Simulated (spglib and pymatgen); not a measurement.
Space group I4/m (No. 87); a = b = 9.9476 Å, c = 3.0074 Å, α = β = γ = 90.00°

```json
[
 {"atom": "K", "site": "2b", "symmetry": "4/m..", "x": "0.0000", "y": "0.0000", "z": "0.5000"},
 {"atom": "Cr", "site": "8h", "symmetry": "m..", "x": "0.3481", "y": "0.1646", "z": "0.0000"},
 {"atom": "O", "site": "8h", "symmetry": "m..", "x": "0.1546", "y": "0.2023", "z": "0.0000"},
 {"atom": "O", "site": "8h", "symmetry": "m..", "x": "0.1627", "y": "0.4603", "z": "0.0000"}
]
```

Q: List all atoms of the conventional cell.

A: 26 atoms, in fractional coordinates:

```tsv
atom	x	y	z
K	0.0000	0.0000	0.5000
K	0.5000	0.5000	0.0000
Cr	0.1519	0.3354	0.5000
Cr	0.1646	0.6519	0.0000
Cr	0.3354	0.8481	0.5000
Cr	0.3481	0.1646	0.0000
Cr	0.6519	0.8354	0.0000
Cr	0.6646	0.1519	0.5000
Cr	0.8354	0.3481	0.0000
Cr	0.8481	0.6646	0.5000
O	0.1546	0.2023	0.0000
O	0.2023	0.8454	0.0000
O	0.2977	0.6546	0.5000
O	0.3454	0.2977	0.5000
O	0.6546	0.7023	0.5000
O	0.7023	0.3454	0.5000
O	0.7977	0.1546	0.0000
O	0.8454	0.7977	0.0000
O	0.0397	0.6627	0.5000
O	0.1627	0.4603	0.0000
O	0.3373	0.0397	0.5000
O	0.4603	0.8373	0.0000
O	0.5397	0.1627	0.0000
O	0.6627	0.9603	0.5000
O	0.8373	0.5397	0.0000
O	0.9603	0.3373	0.5000
```

Structure: Materials Project mp-18881, relaxed with DFT. By spglib and pymatgen, symprec 0.01 Å.
